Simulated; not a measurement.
## Variants of one calculation on GaCuSe₂ (I-42d, 8 atoms in the cell)

```yaml
crystal:
  lattice:
    - [-2.80053, 2.80053, 5.55350]
    - [2.80053, -2.80053, 5.55350]
    - [2.80053, 2.80053, -5.55350]
  atoms:
    - { symbol: Ga, position: [0.25000, 0.75000, 0.50000] }
    - { symbol: Ga, position: [0.50000, 0.50000, 0.00000] }
    - { symbol: Cu, position: [0.75000, 0.25000, 0.50000] }
    - { symbol: Cu, position: [0.00000, 0.00000, 0.00000] }
    - { symbol: Se, position: [0.12122, 0.12500, 0.49622] }
    - { symbol: Se, position: [0.87500, 0.37122, 0.99622] }
    - { symbol: Se, position: [0.62878, 0.62500, 0.50378] }
    - { symbol: Se, position: [0.37500, 0.87878, 0.00378] }
```

Base run A: PBE, PAW files, self-consistent single point.

Its settings: basis.ecutwfc = 30.9 Ry; kpoints.mp_grid.grid = 4 4 4; hamiltonian.xc = pbe; hamiltonian.pseudopotentials = {kind: paw} (the program's default PAW files); scf.occupations.method = gaussian; scf.occupations.width = 0.0073 Ry.

The starting cell comes from a database of computed structures (which also holds hypothetical and non-ambient phases and stackings), without a prior relaxation at this level. Its lattice was rescaled by a random factor within 2.5 % of one. Spin polarisation is off. The program's pressure includes its estimate of the finite-basis (Pulay) stress. A gap is left out here, as mesh or smearing make it unsure.

ΔF is the free energy per atom less that of run A. A dash stands where there is no value to compare (another energy zero or no entropy term, no result, no spin, no clean gap, or a mesh too coarse for one). Absolute energies have different zeros for different potentials, functionals, Hubbard and dispersion terms and are not compared across them.

Run A gave: pressure (GPa) 2.64; largest force (eV/Å) 0.159; k-points 13; valence electrons 128; rough core time (s) 10.

Runs:
- B: 1 x 1 x 2 supercell, mesh divided to match; kpoints.mp_grid.grid: 4 4 4 → 4 4 2
- C: scf.occupations.method: gaussian → fixed; scf.occupations.width: 0.0073 Ry → default
- D: hamiltonian.xc: pbe → lda; hamiltonian.pseudopotentials: {kind: paw} (the program's default PAW files) → {kind: paw_fr}; magnetization.noncollinear: default → true; magnetization.spin_orbit: default → true [LDA (PW92) with spin-orbit coupling]
- E: kpoints.mp_grid.grid: 4 4 4 → 3 3 3
- F: crystal.symmetry.detect: default → false
- G: scf.mixing.algorithm: default (the program chose MSR1) → broyden; scf.mixing.beta: default → 0.3
- H: scf.mixing.algorithm: default (the program chose MSR1) → anderson; scf.mixing.ndim: default → 12
- I: scf.mixing.preconditioner: default (the program chose Kerker) → kerker_dos
- J: scf.algorithm: default → direct_min

Problem. What does run D change against A?

Solution. The pressure goes from 2.64 to -3.11 GPa and the largest force goes from 0.159 to 0.238 eV/Å.

| run | ΔF (meV/atom) | pressure (GPa) | largest force (eV/Å) | k-points | valence electrons | rough core time (s) |
|---|---|---|---|---|---|---|
| A | 0.00 | 2.64 | 0.159 | 13 | 128 | 10 |
| B | 0.00 | 2.64 | 0.159 | 12 | 256 | 50 |
| C | 0.03 | 2.62 | 0.157 | 13 | 128 | 10 |
| D | – | -3.11 | 0.238 | 13 | 128 | 80 |
| E | 4.4 | 2.63 | 0.146 | 6 | 128 | 5 |
| F | 0.00 | 2.64 | 0.159 | 36 | 128 | 30 |
| G | 0.00 | 2.64 | 0.159 | 13 | 128 | 10 |
| H | 0.00 | 2.64 | 0.159 | 13 | 128 | 10 |
| I | 0.00 | 2.64 | 0.159 | 13 | 128 | 10 |
| J | 0.00 | 2.64 | 0.159 | 13 | 128 | 40 |

Keys are those of the program.
